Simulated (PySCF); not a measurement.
Gas-phase reaction: InH₂Cl + InCl₂ + Cl ⇌ 2 InHCl₂

Computed with PySCF (xtb for GFN2) and rigid-rotor harmonic-oscillator thermochemistry at 1 bar. † marks an energy on the PBE0/def2-TZVP geometry and frequencies; other levels use their own. MP2 freezes the core. Open shells (unrestricted): InCl₂ (multiplicity 2), Cl (multiplicity 2, electronic degeneracy 6); the rest are closed-shell singlets. GFN2 has no spin-polarisation term. Spin-orbit splitting is ignored; it lowers the true energy and changes the entropy of Cl. B3LYP is the form with VWN-RPA correlation. In: scalar-relativistic def2 core potential, no spin-orbit coupling. InH₂Cl, InCl₂, InHCl₂: computed as isolated molecules; such fragments, hydroxides, amides, oligomers or adducts are transient or little studied in the gas. MP2 isn't extrapolated to the basis-set limit; its ΔH°(298 K) is -369.5 kJ in def2-SVP and -392.6 kJ in def2-TZVPP. The harmonic model lacks anharmonicity and excited electronic states, which grow with temperature; levels with a mode under 35 cm⁻¹ are left out. Soft modes under 120 cm⁻¹ make the harmonic entropy rough for InCl₂, InHCl₂.

```
level              ΔE electronic, kJ  ΔH°(298 K), kJ  ΔS°(298 K), J/K  ΔG°(1000 K), kJ
-----------------  -----------------  --------------  ---------------  ---------------
B3LYP/def2-TZVP†                -348            -346             -132             -215
GFN2-xTB                        -341            -340             -132             -209
HF/def2-TZVP†                   -283            -281             -132             -151
MP2/def2-TZVPP†                 -395            -393             -132             -262
r2SCAN/def2-TZVP†               -374            -372             -132             -242
```
ΔH° is lowest at MP2/def2-TZVPP† and highest at HF/def2-TZVP†. No reference value is set beside these.
